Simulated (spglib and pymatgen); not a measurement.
# LuCuAs2: one structure

Space group P4/nmm, origin choice 1 (No. 129); a = b = 3.826 Å, c = 9.736 Å, α = β = γ = 90.00°

```
atom  site  symmetry       x       y       z
----  ----  --------  ------  ------  ------
Lu      2c       4mm  0.5000  0.0000  0.2350
Cu      2b      -4m2  0.5000  0.5000  0.5000
As      2a      -4m2  0.0000  0.0000  0.0000
As      2c       4mm  0.0000  0.5000  0.3365
```

Q: Which lines does a powder of this crystal give with Cu Kα radiation (λ = 1.54184 Å)?

A: Simulated powder pattern, Cu Kα, λ = 1.54184 Å (kinematic, ideal powder, no thermal factors, no anomalous dispersion; the 30 strongest lines at most, above 1 %, up to 2θ = 90°):

```json
[
 {"2θ (°)": "9.08", "I/Imax (%)": "1.4", "hkl": "(001)"},
 {"2θ (°)": "18.22", "I/Imax (%)": "4.1", "hkl": "(002)"},
 {"2θ (°)": "25.00", "I/Imax (%)": "27", "hkl": "(101)"},
 {"2θ (°)": "29.70", "I/Imax (%)": "16", "hkl": "(102)"},
 {"2θ (°)": "33.11", "I/Imax (%)": "6.5", "hkl": "(110)"},
 {"2θ (°)": "36.30", "I/Imax (%)": "27", "hkl": "(103)"},
 {"2θ (°)": "36.93", "I/Imax (%)": "15", "hkl": "(004)"},
 {"2θ (°)": "38.05", "I/Imax (%)": "100", "hkl": "(112)"},
 {"2θ (°)": "44.09", "I/Imax (%)": "8.7", "hkl": "(104)"},
 {"2θ (°)": "47.53", "I/Imax (%)": "34", "hkl": "(200)"},
 {"2θ (°)": "51.31", "I/Imax (%)": "1.5", "hkl": "(202)"},
 {"2θ (°)": "52.75", "I/Imax (%)": "16", "hkl": "(105)"},
 {"2θ (°)": "54.44", "I/Imax (%)": "7.2", "hkl": "(211)"},
 {"2θ (°)": "57.05", "I/Imax (%)": "5.0", "hkl": "(212)"},
 {"2θ (°)": "61.24", "I/Imax (%)": "12", "hkl": "(213)"},
 {"2θ (°)": "61.67", "I/Imax (%)": "14", "hkl": "(204)"},
 {"2θ (°)": "62.13", "I/Imax (%)": "1.4", "hkl": "(106)"},
 {"2θ (°)": "66.83", "I/Imax (%)": "5.0", "hkl": "(214)"},
 {"2θ (°)": "67.28", "I/Imax (%)": "7.0", "hkl": "(116)"},
 {"2θ (°)": "69.48", "I/Imax (%)": "11", "hkl": "(220)"},
 {"2θ (°)": "72.28", "I/Imax (%)": "4.9", "hkl": "(107)"},
 {"2θ (°)": "73.70", "I/Imax (%)": "12", "hkl": "(215)"},
 {"2θ (°)": "75.12", "I/Imax (%)": "1.4", "hkl": "(301)"},
 {"2θ (°)": "77.10", "I/Imax (%)": "2.9", "hkl": "(117)"},
 {"2θ (°)": "78.61", "I/Imax (%)": "1.4", "hkl": "(008)"},
 {"2θ (°)": "81.00", "I/Imax (%)": "2.8", "hkl": "(303)"},
 {"2θ (°)": "81.38", "I/Imax (%)": "6.1", "hkl": "(224)"},
 {"2θ (°)": "81.80", "I/Imax (%)": "1.3", "hkl": "(216)"},
 {"2θ (°)": "82.07", "I/Imax (%)": "21", "hkl": "(312)"},
 {"2θ (°)": "86.51", "I/Imax (%)": "1.6", "hkl": "(207)"}
]
```

Structure: Materials Project mp-1079944, relaxed with DFT. (spglib and pymatgen; tolerance 0.01 Å.)
